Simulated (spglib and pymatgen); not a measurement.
ErSCl: a form to analyse

The cell below is in an arbitrary setting: basis, origin, orientation and order of atoms are not standard.

```
CELL_PARAMETERS angstrom
      2.73605    -4.38951    -7.93086
      4.67102     0.80890    -2.39018
      1.59906    -2.88520     2.14853
ATOMIC_POSITIONS crystal
  Cl 0.02177 0.93092 0.29045
  Cl 0.28653 0.16616 0.79045
  Er 0.50909 0.94360 0.29045
  Er 0.79921 0.15348 0.79045
  S  0.56047 0.39222 0.29045
  S  0.74783 0.70486 0.79045
```

Reduce this cell to its standard setting and name the space group.

Orthorhombic, point group mmm, Pearson symbol oP6; the primitive cell holds 6 atoms. Sites, in one of the equivalent choices of origin:

Space group Pmmn, origin choice 1 (No. 59); a = 3.937 Å, b = 5.309 Å, c = 7.840 Å, α = β = γ = 90.00°

```csv
atom,site,symmetry,x,y,z
Er,2a,mm2,0.0000,0.0000,0.1451
S,2b,mm2,0.0000,0.5000,0.0937
Cl,2b,mm2,0.5000,0.0000,0.3676
```

The structure is the DFT-relaxed one (GGA, GGA+U or r2SCAN) of Materials Project entry mp-27616. (spglib and pymatgen; tolerance 0.01 Å.)
